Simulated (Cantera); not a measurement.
A Cantera script and what it prints.

```python
import numpy as np
import cantera as ct

gas_names = """
    NF3 Na N2
""".split()
cond_names = """
    NaF(s) NaF(L)
""".split()


# ... load() reads the species with a 1 bar reference pressure and builds the phases ...
species = {s.name: s for s in load("nasa_gas.yaml", gas_names) + load("nasa_condensed.yaml", cond_names)}
# Each term lists the table entries of one substance; the one whose range holds T is used.
reactions = {
    '2 NF3(g) + 6 Na(g) = 6 NaF + N2(g)':
        [(-2, ['NF3']), (-6, ['Na']), (6, ['NaF(s)', 'NaF(L)']), (1, ['N2'])],
}


def pick(names, T):
    return next(species[n] for n in names if species[n].thermo.min_temp <= T <= species[n].thermo.max_temp)


results = []
for label, terms in reactions.items():
    print(label)
    print("     T/K   dH/kJ  dS/(J/K)   dG/kJ   log10 K")
    for T in [1575, 1600, 1625, 1650, 1675, 1700, 1725, 1750, 1775, 1800, 1825]:
        used = [(nu, pick(names, T)) for nu, names in terms]
        dH = sum(nu * s.thermo.h(T) for nu, s in used) / 1e6
        dS = sum(nu * s.thermo.s(T) for nu, s in used) / 1e3
        dG = dH - T * dS / 1e3
        logK = -dG * 1e6 / (ct.gas_constant * T * np.log(10))
        results.append((label, T, dH, dS, dG, logK, [s.name for _, s in used]))
        print(f"{T:8g} {dH:8.1f} {dS:8.1f} {dG:8.1f} {logK:8.2f}")
```

Result:

```
2 NF3(g) + 6 Na(g) = 6 NaF + N2(g)
     T/K   dH/kJ  dS/(J/K)   dG/kJ   log10 K
    1575  -3493.4   -626.2  -2507.2    83.15
    1600  -3489.7   -623.8  -2491.6    81.34
    1625  -3486.0   -621.5  -2476.0    79.59
    1650  -3482.3   -619.3  -2460.5    77.89
    1675  -3478.6   -617.1  -2445.0    76.25
    1700  -3475.0   -614.9  -2429.6    74.65
    1725  -3471.3   -612.8  -2414.3    73.11
    1750  -3467.7   -610.7  -2399.0    71.60
    1775  -3464.2   -608.7  -2383.8    70.15
    1800  -3460.6   -606.7  -2368.6    68.73
    1825  -3457.0   -604.7  -2353.4    67.36
```

Standard-state values (1 bar) from the NASA 1993 polynomials, evaluated with Cantera. Condensed species are held in their standard states even where they would react or evaporate.
